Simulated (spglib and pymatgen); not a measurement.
Ta₂V₃Si in P6₃/mmc

Space group P6₃/mmc (No. 194); a = 4.9160 Å, b = 4.9160 Å, c = 8.3619 Å, α = 90.00°, β = 90.00°, γ = 120.00°

```tsv
atom	site	symmetry	x	y	z
Ta	4f	3m.	0.6667	0.3333	0.0616
V	6h	mm2	0.1706	0.3412	0.2500
Si	2a	-3m.	0.0000	0.0000	0.0000
```

The cell is strained by +3 % along [110]; perpendicular directions and fractional coordinates are kept.

### Question
Give the symmetry of the changed crystal and its independent sites.

### Answer
Orthorhombic, point group mmm (order 8, from 24), Pearson symbol oS24. Sites in one of the equivalent settings:

Space group Cmcm (No. 63); a = 5.064 Å, b = 8.515 Å, c = 8.362 Å, α = β = γ = 90.00°

| atom | site | symmetry | x | y | z |
|---|---|---|---|---|---|
| Ta | 8f | m.. | 0.0000 | 0.3333 | 0.0616 |
| V | 8g | ..m | 0.2559 | 0.0853 | 0.2500 |
| V | 4c | m2m | 0.0000 | 0.1706 | 0.7500 |
| Si | 4a | 2/m.. | 0.0000 | 0.0000 | 0.0000 |

Coordinates from mp-1095672 of the Materials Project (computed, not measured). (spglib and pymatgen; tolerance 0.01 Å.)
